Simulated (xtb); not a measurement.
dichlorodifluoromethane (CCl$_{2}$F$_{2}$), singlet, from a rough starting geometry; GFN2-xTB (xtb 6.7.1).

Input for xtb:
```
$ xtb mol.xyz --gfn 2 --opt vtight --json

# file mol.xyz
5

F     -0.07104900    -0.93364139    -1.01882206
C     -0.01352222    -0.08067234    -0.03483544
F     -0.09508622    -0.80674122     1.10658028
Cl    -1.40818621     1.01157673    -0.07594024
Cl     1.56033611     0.78984775    -0.01236281
```

It wrote (shortened):

```
   ID    Z sym.   atoms
    1    9 F      1, 3
    2    6 C      2
    3   17 Cl     4, 5

           -------------------------------------------------
          |                Calculation Setup                |
           -------------------------------------------------

           -------------------------------------------------
          |                 G F N 2 - x T B                 |
           -------------------------------------------------

          ...................................................
          :                      SETUP                      :
          :.................................................:
          :  # basis functions                  32          :
          :  # atomic orbitals                  30          :
          :  # shells                           12          :
          :  # electrons                        32          :
          :  max. iterations                   250          :
          :  Hamiltonian                  GFN2-xTB          :
          :  restarted?                      false          :
          :  GBSA solvation                  false          :
          :  PC potential                    false          :
          :  electronic temp.          300.0000000     K    :
          :  accuracy                    1.0000000          :
          :  -> integral cutoff          0.2500000E+02      :
          :  -> integral neglect         0.1000000E-07      :
          :  -> SCF convergence          0.1000000E-05 Eh   :
          :  -> wf. convergence          0.1000000E-03 e    :
          :  Broyden damping             0.4000000          :
          :  net charge                          0          :
          :  unpaired electrons                  0          :
          ...................................................

 iter      E             dE          RMSdq      gap      omega  full diag
   1    -20.6456271 -0.206456E+02  0.558E+00    6.58       0.0  T
   2    -20.7081038 -0.624766E-01  0.428E+00    5.64       1.0  T
   3    -20.7193921 -0.112883E-01  0.234E+00    5.89       1.0  T
   4    -20.7196889 -0.296850E-03  0.197E-01    5.85       1.0  T
   5    -20.7197178 -0.289187E-04  0.151E-01    5.89       1.0  T
   6    -20.7197472 -0.293623E-04  0.827E-02    5.89       1.0  T
   7    -20.7197587 -0.115446E-04  0.390E-02    5.90       1.1  T
   8    -20.7197598 -0.103878E-05  0.909E-03    5.90       4.9  T
   9    -20.7197599 -0.156951E-06  0.684E-03    5.90       6.5  T
  10    -20.7197601 -0.188713E-06  0.239E-03    5.90      18.7  T
  11    -20.7197601 -0.130393E-07  0.133E-03    5.90      33.7  T
  12    -20.7197601 -0.340114E-08  0.773E-04    5.90      57.8  T
  13    -20.7197601 -0.121390E-08  0.323E-04    5.90     138.4  T

   *** convergence criteria satisfied after 13 iterations ***

         :::::::::::::::::::::::::::::::::::::::::::::::::::::
         ::                     SUMMARY                     ::
         :::::::::::::::::::::::::::::::::::::::::::::::::::::
         :: total energy             -20.688510700693 Eh    ::
         :: gradient norm              0.031254322593 Eh/a0 ::
         :: HOMO-LUMO gap              5.902452942101 eV    ::
         ::.................................................::
         :: SCC energy               -20.719759805702 Eh    ::
         :: -> isotropic ES            0.032293313988 Eh    ::
         :: -> anisotropic ES          0.002968847467 Eh    ::
         :: -> anisotropic XC         -0.011351402680 Eh    ::
         :: -> dispersion             -0.003274633420 Eh    ::
         :: repulsion energy           0.031249105009 Eh    ::
         :: add. restraining           0.000000000000 Eh    ::
         :: total charge               0.000000000000 e     ::
         :::::::::::::::::::::::::::::::::::::::::::::::::::::

      -----------------------------------------------------------
     |                   =====================                   |
[...]
 * total energy  :   -20.6885107 Eh     change       -0.1427338E-09 Eh
 * total energy  :   -20.6893331 Eh     change       -0.8224087E-03 Eh
 * total energy  :   -20.6896218 Eh     change       -0.2886931E-03 Eh
 * total energy  :   -20.6896736 Eh     change       -0.5174822E-04 Eh
 * total energy  :   -20.6896786 Eh     change       -0.5093407E-05 Eh
 * total energy  :   -20.6896797 Eh     change       -0.1081450E-05 Eh
 * total energy  :   -20.6896801 Eh     change       -0.3341067E-06 Eh
 * total energy  :   -20.6896801 Eh     change       -0.3754190E-07 Eh
   *** GEOMETRY OPTIMIZATION CONVERGED AFTER 8 ITERATIONS ***
         :: total energy             -20.689680097766 Eh    ::
[...]
         6        2.0000           -0.6531155             -17.7722
         7        2.0000           -0.6464526             -17.5909
         8        2.0000           -0.6429360             -17.4952
         9        2.0000           -0.5793204             -15.7641
        10        2.0000           -0.5692580             -15.4903
        11        2.0000           -0.5634077             -15.3311
        12        2.0000           -0.5314637             -14.4619
        13        2.0000           -0.4897708             -13.3273
        14        2.0000           -0.4876969             -13.2709
        15        2.0000           -0.4829244             -13.1410
        16        2.0000           -0.4754837             -12.9386 (HOMO)
        17                         -0.2525772              -6.8730 (LUMO)
        18                         -0.1959382              -5.3318
        19                         -0.0750611              -2.0425
        20                         -0.0561477              -1.5279
        21                         -0.0422693              -1.1502
        22                         -0.0412513              -1.1225
        23                         -0.0400692              -1.0903
        24                         -0.0398076              -1.0832
        25                         -0.0395770              -1.0769
        26                         -0.0394827              -1.0744
        27                          0.0832284               2.2648
       ...                                ...                  ...
        30                          0.1021920               2.7808
      -------------------------------------------------------------
                  HL-Gap            0.2229064 Eh            6.0656 eV
             Fermi-level           -0.3640305 Eh           -9.9058 eV

     #   Z          covCN         q      C6AA      α(0)
     1   9 F        0.846    -0.152    10.743     3.872
     2   6 C        3.345     0.453    17.604     6.624
     3   9 F        0.846    -0.152    10.744     3.872
     4  17 Cl       1.068    -0.075   101.504    15.414
     5  17 Cl       1.068    -0.075   101.505    15.414

 Mol. C6AA /au·bohr⁶  :        944.328862
 Mol. C8AA /au·bohr⁸  :      32066.415593
 Mol. α(0) /au        :         45.196437

Wiberg/Mayer (AO) data.
largest (>0.10) Wiberg bond orders for each atom

 ---------------------------------------------------------------------------
     #   Z sym  total        # sym  WBO       # sym  WBO       # sym  WBO
 ---------------------------------------------------------------------------
     1   9 F    1.141 --     2 C    1.000
     2   6 C    3.894 --     1 F    1.000     3 F    0.999     4 Cl   0.948
                             5 Cl   0.948
     3   9 F    1.141 --     2 C    0.999
     4  17 Cl   1.095 --     2 C    0.948
     5  17 Cl   1.095 --     2 C    0.948
 ---------------------------------------------------------------------------

Topologies differ in total number of bonds
Writing topology from bond orders to xtbtopo.mol

molecular dipole:
                 x           y           z       tot (Debye)
 q only:        0.014       0.170      -0.009
   full:        0.031       0.373      -0.020       0.952
molecular quadrupole (traceless):
                xx          xy          yy          xz          yz          zz
 q only:        0.107      -0.018      -0.076       0.003      -0.001      -0.031
  q+dip:        1.554      -0.154      -0.297       0.051      -0.062      -1.257
   full:        2.081      -0.202      -0.364       0.069      -0.084      -1.717

optimized geometry written to: xtbopt.xyz

           -------------------------------------------------
          | TOTAL ENERGY              -20.689680097766 Eh   |
          | GRADIENT NORM               0.000054122353 Eh/α |
          | HOMO-LUMO GAP               6.065592563847 eV   |
           -------------------------------------------------

normal termination of xtb
```
